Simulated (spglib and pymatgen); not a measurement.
## Ba₂NaOsO₆ in Fm-3m

Space group Fm-3m (No. 225); a = 8.397 Å, b = 8.397 Å, c = 8.397 Å, α = 90.00°, β = 90.00°, γ = 90.00°

```tsv
atom	site	symmetry	x	y	z
Na	4b	m-3m	0.5000	0.5000	0.5000
Ba	8c	-43m	0.2500	0.2500	0.2500
Os	4a	m-3m	0.0000	0.0000	0.0000
O	24e	4m.m	0.0000	0.0000	0.2271
```

**Question.** How many optical modes are there at Γ, of which symmetry, and which show in IR and Raman spectra?

**Answer.** Point group m-3m, 10 atoms in the primitive cell, 30 modes. Γ = A1g + Eg + T1g + 2T2g + 5T1u + T2u. Acoustic: T1u. IR active: 4T1u. Raman active: A1g + Eg + 2T2g. Silent: T1g + T2u. (Labels as in phonopy's character tables, standard setting.)

The structure is the DFT-relaxed one (GGA, GGA+U or r2SCAN) of Materials Project entry mp-22442. (spglib and pymatgen; tolerance 0.01 Å.)
